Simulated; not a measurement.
The slab is Si(100) surface of dimers buckled in the p(2x2) pattern, one row of 4 dimers, 5 layers, bottom layer H-capped and fixed; cell 7.7 x 15.3 Å; H adsorbed with H on the dimer's other atom; about 6 Å thick over its heavy atoms, 24 atoms held; the lower dihydride is canted and the layers over it are shifted sideways by a few tenths of an Å, alike in all states. Method: PBE-D3(BJ) (plane waves to 420 eV, PAW). Sampling: 2x1x1 k points. Some slab states, those with an expected open shell, are spin-polarised and the others are not. Results hold for this slab, coverage and mesh. Each barrier is the saddle point's height over the relaxed start (climbing-image NEB, finished by a saddle search where needed); no vibrational corrections are included. The saddle order is not shown. The relaxed ends are local minima reached from one prepared geometry each.

Step: H moves from one Si to another (interdimer, along the row).

Start:

```
atom    x (Å)   y (Å)  z (Å)
------  -----  ------  -----
Si(7)   4.685   6.328  6.429
Si(28)  1.746   8.317  7.626
Si(29)  2.002  12.175  7.175
Si(30)  4.145   8.310  7.590
Si(31)  4.229  12.125  7.873
Si(34)  4.679  10.286  6.419
Si(35)  4.699  13.947  6.414
H(56)   4.651   8.296  9.005
```

End:

```csv
atom,x (Å),y (Å),z (Å)
Si(7),4.701,6.308,6.426
Si(28),1.695,8.314,7.603
Si(29),1.674,12.157,7.495
Si(30),4.071,8.292,7.475
Si(31),4.051,12.139,7.599
Si(34),4.710,10.234,6.370
Si(35),4.699,14.032,6.362
H(56),4.587,12.138,8.999
```

Task: Give the geometry at the top of the path.

Result: 
```
atom    x (Å)  y (Å)  z (Å)
------  -----  -----  -----
Si(7)    4.70   6.46   6.55
Si(28)   1.79   8.38   7.62
Si(29)   1.91  12.14   7.16
Si(30)   4.18   8.52   7.71
Si(31)   4.21  11.88   7.77
Si(34)   4.67  10.21   6.18
Si(35)   4.76  13.94   6.53
H(56)    4.33  10.39   8.81
```
It lies 1.61 eV over the start.

The cell's magnetic moment is zero (run without spin) at the start and zero in sum, from opposite local spins at the end.
